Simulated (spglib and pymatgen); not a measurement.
## Hg₂I₃Br in Cm

Space group Cm (No. 8); a = 7.5091 Å, b = 5.2013 Å, c = 14.0707 Å, α = 90.00°, β = 91.51°, γ = 90.00°

```
atom  site  symmetry       x       y       z
----  ----  --------  ------  ------  ------
Hg      2a         m  0.1598  0.5000  0.3341
Hg      2a         m  0.3356  0.0000  0.8310
I       2a         m  0.4076  0.0000  0.4638
I       2a         m  0.0923  0.5000  0.9631
I       2a         m  0.4140  0.5000  0.2046
Br      2a         m  0.0908  0.0000  0.7082
```

List all atoms of the conventional cell.

12 atoms, in fractional coordinates:

| atom | x | y | z |
|---|---|---|---|
| Hg | 0.1598 | 0.5000 | 0.3341 |
| Hg | 0.6598 | 0.0000 | 0.3341 |
| Hg | 0.3356 | 0.0000 | 0.8310 |
| Hg | 0.8356 | 0.5000 | 0.8310 |
| I | 0.4076 | 0.0000 | 0.4638 |
| I | 0.9076 | 0.5000 | 0.4638 |
| I | 0.0923 | 0.5000 | 0.9631 |
| I | 0.5923 | 0.0000 | 0.9631 |
| I | 0.4140 | 0.5000 | 0.2046 |
| I | 0.9140 | 0.0000 | 0.2046 |
| Br | 0.0908 | 0.0000 | 0.7082 |
| Br | 0.5908 | 0.5000 | 0.7082 |

The structure is the DFT-relaxed one (GGA, GGA+U or r2SCAN) of Materials Project entry mp-1223967. By spglib and pymatgen, symprec 0.01 Å.
